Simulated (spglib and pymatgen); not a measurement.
Li4TiS4 in I-42m

Space group I-42m (No. 121); a = 5.861 Å, b = 5.861 Å, c = 10.690 Å, α = 90.00°, β = 90.00°, γ = 90.00°

```json
[
 {"atom": "Li", "site": "4c", "symmetry": "222.", "x": "0.0000", "y": "0.5000", "z": "0.0000"},
 {"atom": "Li", "site": "4e", "symmetry": "2.mm", "x": "0.0000", "y": "0.0000", "z": "0.2832"},
 {"atom": "Ti", "site": "2a", "symmetry": "-42m", "x": "0.0000", "y": "0.0000", "z": "0.0000"},
 {"atom": "S", "site": "8i", "symmetry": "..m", "x": "0.2216", "y": "0.2216", "z": "0.1213"}
]
```

In the conventional cell, repeated periodically, the S atom at (0.2216, 0.2216, 0.1213) of the first cell is replaced by Sc; no atom relaxes.

Problem. What space group results, and how do the sites split?

Solution. Monoclinic, point group m (order 2, from 8), Pearson symbol mS36. (No energy is implied.) Sites in one of the equivalent settings:

Space group Cm (No. 8); a = b = 8.289 Å, c = 10.690 Å, α = β = γ = 90.00°

```csv
atom,site,symmetry,x,y,z
Li,4b,1,0.2500,0.2500,0.0000
Li,2a,m,0.0000,0.5000,0.2168
Li,2a,m,0.0000,0.0000,0.2832
Ti,2a,m,0.0000,0.0000,0.0000
Sc,2a,m,0.2216,0.0000,0.1213
S,4b,1,0.0000,0.2784,0.3787
S,2a,m,0.2784,0.5000,0.1213
Li,4b,1,0.2500,0.2500,0.5000
Li,2a,m,0.0000,0.0000,0.7168
Li,2a,m,0.0000,0.5000,0.7832
Ti,2a,m,0.0000,0.5000,0.5000
S,2a,m,0.2216,0.5000,0.6213
S,4b,1,0.0000,0.2216,0.8787
S,2a,m,0.2784,0.0000,0.6213
```

Structure: Materials Project mp-861182, relaxed with DFT. By spglib and pymatgen, symprec 0.01 Å.
